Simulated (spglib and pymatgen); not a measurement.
The cell below is in an arbitrary setting: basis, origin, orientation and order of atoms are not standard.

```yaml
crystal:
  lattice:
    - [2.57355, 6.90078, 4.07829]
    - [2.04349, -9.45797, -3.24593]
    - [6.42497, 1.40664, -6.37647]
  atoms:
    - { symbol: B, position: [0.02305, 0.92443, 0.92161] }
    - { symbol: B, position: [0.48085, 0.83703, 0.79401] }
    - { symbol: H, position: [0.50015, 0.24673, 0.88781] }
    - { symbol: H, position: [0.00375, 0.51473, 0.82781] }
    - { symbol: In, position: [0.86535, 0.30513, 0.15141] }
    - { symbol: In, position: [0.63855, 0.45633, 0.56421] }
    - { symbol: O, position: [0.54835, 0.01803, 0.68401] }
    - { symbol: O, position: [0.04735, 0.66263, 0.61691] }
    - { symbol: O, position: [0.90165, 0.70843, 0.31121] }
    - { symbol: O, position: [0.33525, 0.56313, 0.14581] }
    - { symbol: O, position: [0.82655, 0.78713, 0.82411] }
    - { symbol: O, position: [0.37575, 0.19673, 0.82201] }
    - { symbol: O, position: [0.93895, 0.96993, 0.01611] }
    - { symbol: O, position: [0.74575, 0.73573, 0.56621] }
    - { symbol: O, position: [0.60225, 0.05303, 0.40441] }
    - { symbol: O, position: [0.12815, 0.56473, 0.89361] }
    - { symbol: O, position: [0.45655, 0.09883, 0.09871] }
    - { symbol: O, position: [0.95555, 0.74343, 0.03161] }
    - { symbol: O, position: [0.56495, 0.79153, 0.69951] }
    - { symbol: O, position: [0.16865, 0.19833, 0.56981] }
    - { symbol: O, position: [0.75815, 0.02573, 0.14941] }
    - { symbol: O, position: [0.45075, 0.15513, 0.51081] }
    - { symbol: O, position: [0.67735, 0.97433, 0.89151] }
    - { symbol: O, position: [0.05315, 0.60633, 0.20481] }
    - { symbol: P, position: [0.40905, 0.97393, 0.54921] }
    - { symbol: P, position: [0.83675, 0.88473, 0.66241] }
    - { symbol: P, position: [0.66715, 0.87673, 0.05321] }
    - { symbol: P, position: [0.09485, 0.78753, 0.16641] }
    - { symbol: Rb, position: [0.26565, 0.22253, 0.23941] }
    - { symbol: Rb, position: [0.23825, 0.53893, 0.47621] }
```

Q: What is the symmetry of this crystal? Give space group, standard cell and sites.

A: Triclinic, point group -1, Pearson symbol aP30; the primitive cell holds 30 atoms. Sites, in one of the equivalent choices of origin:

Space group P-1 (No. 2); a = 5.3431 Å, b = 8.4188 Å, c = 8.4230 Å, α = 87.89°, β = 80.03°, γ = 86.98°

```
atom  site  symmetry       x       y       z
----  ----  --------  ------  ------  ------
Rb      2i         1  0.2766  0.1719  0.3816
In      2i         1  0.2820  0.6890  0.2936
B       2i         1  0.8925  0.2274  0.0638
H       2i         1  0.6040  0.3822  0.0300
P       2i         1  0.1914  0.0808  0.8046
P       2i         1  0.2154  0.5639  0.6914
O       2i         1  0.0296  0.9009  0.2880
O       2i         1  0.0726  0.4244  0.6530
O       2i         1  0.9635  0.3409  0.1738
O       2i         1  0.2802  0.6922  0.0358
O       2i         1  0.1273  0.1682  0.9663
O       2i         1  0.7189  0.3220  0.4534
O       2i         1  0.7525  0.0978  0.1583
O       2i         1  0.5410  0.4865  0.2409
O       2i         1  0.4366  0.1388  0.7084
```

The structure is the DFT-relaxed one (GGA, GGA+U or r2SCAN) of Materials Project entry mp-766175. Worked out with spglib and pymatgen to 0.01 Å.
